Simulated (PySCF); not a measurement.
Gas-phase reaction: HPO2 + PH3 → 2 OH + 2 PH

Energies from PySCF, thermal terms from the rigid-rotor harmonic-oscillator model, ideal gas at 1 bar. † marks an energy on the PBE0/def2-TZVP geometry and frequencies; other levels use their own. MP2 and CCSD(T) freeze the core. 6-31G* has spherical d functions here. Open shells (unrestricted): OH (multiplicity 2, electronic degeneracy 4), PH (multiplicity 3); the rest are closed-shell singlets. Spin-orbit splitting is ignored; it lowers the true energy and changes the entropy of OH. B3LYP is the form with VWN-RPA correlation. HPO2: computed as isolated molecules; such fragments, hydroxides, amides, oligomers or adducts are transient or little studied in the gas. MP2 isn't extrapolated to the basis-set limit; its ΔH°(298 K) is 914.8 kJ in def2-SVP and 1028.2 kJ in def2-TZVPP. CCSD(T) isn't extrapolated to the basis-set limit; its ΔH°(298 K) is 853.5 kJ in def2-SVP and 954.7 kJ in def2-TZVPP. The harmonic model lacks anharmonicity and excited electronic states, which grow with temperature; levels with a mode under 35 cm⁻¹ are left out. Internal rotation in HPO2 is treated as a harmonic vibration of one conformer, which makes the entropy rough.

ΔH° and ΔS° at 298 K: B3LYP/6-31G* 927 kJ, 288 J/K; CCSD(T)/def2-SVP† 854 kJ, 289 J/K; CCSD(T)/def2-TZVPP† 955 kJ, 289 J/K; HF/def2-TZVP† 570 kJ, 289 J/K; MP2/def2-SVP† 915 kJ, 289 J/K; MP2/def2-TZVPP† 1028 kJ, 289 J/K.

With the heat capacities included, give log10 K (1 bar) at 500, 800, 1000, 1200, 1800 K from B3LYP/6-31G*, CCSD(T)/def2-SVP†, CCSD(T)/def2-TZVPP†, HF/def2-TZVP†, MP2/def2-SVP†, MP2/def2-TZVPP†.


| T (K) | B3LYP/6-31G* | CCSD(T)/def2-SVP† | CCSD(T)/def2-TZVPP† | HF/def2-TZVP† | MP2/def2-SVP† | MP2/def2-TZVPP† |
|---|---|---|---|---|---|---|
| 500 | -81.7 | -74.0 | -84.5 | -44.3 | -80.3 | -92.2 |
| 800 | -45.1 | -40.3 | -46.9 | -21.8 | -44.3 | -51.7 |
| 1000 | -33.0 | -29.1 | -34.4 | -14.3 | -32.3 | -38.2 |
| 1200 | -24.9 | -21.7 | -26.1 | -9.3 | -24.3 | -29.3 |
| 1800 | -11.5 | -9.3 | -12.3 | -1.1 | -11.1 | -14.4 |
